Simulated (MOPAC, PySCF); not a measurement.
[Cd(OCH3)2], neutral singlet in the gas phase. 

Cartesian coordinates (Å):
```xyz
11

Cd    -0.0741    -0.0700    -0.2247
O      1.6907    -0.0228    -1.0897
C      2.7590     0.7218    -0.5737
H      2.5562     1.8117    -0.5029
H      3.6245     0.6046    -1.2534
H      3.0962     0.3857     0.4298
O     -1.9493    -0.1533     0.3594
C     -2.3255    -0.6821     1.6007
H     -2.0385    -1.7457     1.7433
H     -3.4288    -0.6394     1.6764
H     -1.9260    -0.1160     2.4687
```
Charge 0, multiplicity 1.

All levels are single points at this geometry (r2SCAN-D4/def2-SVP); Pople sets use spherical d functions. Orbital energies aren't observables, and empty levels follow the basis.

B3LYP-D3(BJ)/def2-TZVP in PySCF gives HOMO (eV) = -6.97.

Question: Estimate the HOMO (eV) from each of these levels: PBE-D3(BJ)/def2-TZVP in PySCF; TPSSh-D3(BJ)/def2-TZVP in PySCF; B3LYP/LANL2DZ in PySCF; BP86/6-31G* (LANL2DZ on Cd) in PySCF; M06-2X/6-31G* (LANL2DZ on Cd) in PySCF; SVWN5/6-31G* (LANL2DZ on Cd) in PySCF; HF/6-31G* (LANL2DZ on Cd) in PySCF; PM3 in MOPAC.

Answer: 
| level | HOMO (eV) |
|---|---|
| PBE-D3(BJ)/def2-TZVP in PySCF | -5.67 |
| TPSSh-D3(BJ)/def2-TZVP in PySCF | -6.35 |
| B3LYP/LANL2DZ in PySCF | -6.59 |
| BP86/6-31G* (LANL2DZ on Cd) in PySCF | -5.35 |
| M06-2X/6-31G* (LANL2DZ on Cd) in PySCF | -8.40 |
| SVWN5/6-31G* (LANL2DZ on Cd) in PySCF | -5.39 |
| HF/6-31G* (LANL2DZ on Cd) in PySCF | -10.86 |
| PM3 in MOPAC | -9.65 |
